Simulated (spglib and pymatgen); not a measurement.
Space group P-3m1 (No. 164); a = b = 4.2010 Å, c = 6.8704 Å, α = β = 90.00°, γ = 120.00°

```csv
atom,site,symmetry,x,y,z
Nd,1a,-3m.,0.0000,0.0000,0.0000
Al,2d,3m.,0.6667,0.3333,0.3619
Si,2d,3m.,0.3333,0.6667,0.2702
```

Question: Decompose the zone-centre vibrations into irreducible representations and say which are IR or Raman active.

Answer: Point group -3m, 5 atoms in the primitive cell, 15 modes. Γ = 2A1g + 2Eg + 3A2u + 3Eu. Acoustic: A2u + Eu. IR active: 2A2u + 2Eu. Raman active: 2A1g + 2Eg. Silent: none. (Labels as in phonopy's character tables, standard setting.)

Question: State what symmetry allows for the dielectric, piezoelectric and elastic tensors.

Answer: 
```
Property                                                                                              Result
------------------------  ----------------------------------------------------------------------------------
Point group                                                                                              -3m
Centre of inversion                                                                                      yes
Chiral (Sohncke) group                                                                                    no
Spontaneous polarisation                                                                           forbidden
Dielectric tensor                                                      2 independent; non-zero ε11, ε22, ε33
Piezoelectric tensor                                                                                all zero
Elastic tensor            6 independent; non-zero C11, C12, C13, C14, C22, C23, C24, C33, C44, C55, C56, C66
```

(Cartesian frame: a along x, b in the xy plane; Voigt indices.)

Coordinates from mp-1206993 of the Materials Project (computed, not measured). Worked out with spglib and pymatgen to 0.01 Å.
